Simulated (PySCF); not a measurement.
Gas-phase reaction: C₂H₆ + 4 CH₂ ⇌ 2 C₃H₇ (n-propyl)

Computed with PySCF and rigid-rotor harmonic-oscillator thermochemistry at 1 bar. 'Table' is the NASA 1993 thermochemical table (part measured, part estimated). † marks an energy on the PBE0/def2-TZVP geometry and frequencies; other levels use their own. CCSD(T) freezes the core. 6-31G* has spherical d functions here. Open shells (unrestricted): CH₂ (multiplicity 3), C₃H₇ (n-propyl) (multiplicity 2); the rest are closed-shell singlets. B3LYP is the form with VWN-RPA correlation. CCSD(T) isn't extrapolated to the basis-set limit. The table's entry may be an old estimate for CH₂, C₃H₇ (n-propyl) (not checked at source).

| level | ΔH°(298 K), kJ |
|---|---|
| table | -1270.3 |
| B3LYP/6-31G* | -1282.0 |
| CCSD(T)/def2-SVP† | ? |
| M06-2X/def2-TZVP† | ? |
| PBE/def2-TZVP† | -1297.4 |
| PBE0/def2-SVP† | ? |

**Question.** Some entries are withheld; supply them.

**Answer.** 
- CCSD(T)/def2-SVP†, ΔH°(298 K), kJ: -1218.1
- M06-2X/def2-TZVP†, ΔH°(298 K), kJ: -1247.5
- PBE0/def2-SVP†, ΔH°(298 K), kJ: -1292.7
